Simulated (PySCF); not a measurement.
Gas-phase reaction: vinylsilane + 2 (CH3)3Si ⇌ 2 C4H6 (butadiene) + 3 SiH4

Computed with PySCF and rigid-rotor harmonic-oscillator thermochemistry at 1 bar. † marks an energy on the PBE0/def2-TZVP geometry and frequencies. Open shells (unrestricted): (CH3)3Si (multiplicity 2); the rest are closed-shell singlets. B3LYP is the form with VWN-RPA correlation. (CH3)3Si: computed as isolated molecules; such fragments, hydroxides, amides, oligomers or adducts are transient or little studied in the gas.

| level | ΔH°(298 K), kJ |
|---|---|
| B3LYP/def2-TZVP† | 120 |
| HF/def2-TZVP† | ? |
| PBE/def2-TZVP† | ? |
| PBE0/def2-QZVP† | 218 |
| r2SCAN/def2-TZVP† | 214 |
| ωB97X-V/def2-TZVP† | ? |

Q: Fill in the missing entries.

A: 
- HF/def2-TZVP†, ΔH°(298 K), kJ: 146
- PBE/def2-TZVP†, ΔH°(298 K), kJ: 183
- ωB97X-V/def2-TZVP†, ΔH°(298 K), kJ: 185
